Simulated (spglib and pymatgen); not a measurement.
Simulated powder pattern, Co Kα, λ = 1.79026 Å (kinematic, ideal powder, no thermal factors, no anomalous dispersion; the 14 strongest lines at most, above 1 %, up to 2θ = 90°):

```csv
2θ (°),I/Imax (%)
27.39,22
33.97,43
39.12,12
39.35,24
41.65,75
46.28,100
46.69,72
52.76,32
64.09,15
75.95,22
76.25,18
84.07,18
84.66,30
86.61,15
```

Task: To which candidate does the pattern belong?
A) Tb7RhBr12, R-3, hexagonal axes (No. 148), a = b = 14.7523 Å, c = 10.3646 Å, α = β = 90.00°, γ = 120.00°
B) Tb(BRh)4, P4₂/nmc, origin choice 1 (No. 137), a = b = 5.3476 Å, c = 7.4764 Å, α = β = γ = 90.00°
C) Tb2Si5Rh3, C2/c (No. 15), a = 11.0834 Å, b = 11.7819 Å, c = 5.6684 Å, α = γ = 90.00°, β = 118.21°
D) Tb(CoB)4, P4₂/nmc, origin choice 1 (No. 137), a = b = 5.0004 Å, c = 6.9782 Å, α = β = γ = 90.00°

Result: B, Tb(BRh)4, P4₂/nmc, origin choice 1 (No. 137), a = b = 5.3476 Å, c = 7.4764 Å, α = β = γ = 90.00°

Other candidates: Tb(CoB)4, DFT-relaxed, Materials Project mp-1106036; Tb7RhBr12, DFT-relaxed, Materials Project mp-1189645; Tb2Si5Rh3, DFT-relaxed, Materials Project mp-12879.

The structure is the DFT-relaxed one (GGA, GGA+U or r2SCAN) of Materials Project entry mp-1178967. By spglib and pymatgen, symprec 0.01 Å.
